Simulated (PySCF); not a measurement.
Gas-phase reaction: GeSe + 6 H → H2Se + GeH4

Energies from PySCF, thermal terms from the rigid-rotor harmonic-oscillator model, ideal gas at 1 bar. † marks an energy on the PBE0/def2-TZVP geometry and frequencies. MP2 and CCSD(T) freeze the core. Open shells (unrestricted): H (multiplicity 2); the rest are closed-shell singlets. Ge, Se: all electrons, no relativistic terms. MP2 isn't extrapolated to the basis-set limit. CCSD(T) isn't extrapolated to the basis-set limit.

```tsv
level	ΔH°(298 K), kJ
CCSD(T)/def2-SVP†	___
MP2/def2-TZVPP†	___
PBE/def2-TZVP†	-1269
PBE0/def2-SVP†	-1294
r2SCAN/def2-TZVP†	-1321
ωB97M-V/def2-TZVP†	___
```

Task: What belongs in the gaps?

Result: 
- CCSD(T)/def2-SVP†, ΔH°(298 K), kJ: -1281
- MP2/def2-TZVPP†, ΔH°(298 K), kJ: -1264
- ωB97M-V/def2-TZVP†, ΔH°(298 K), kJ: -1337
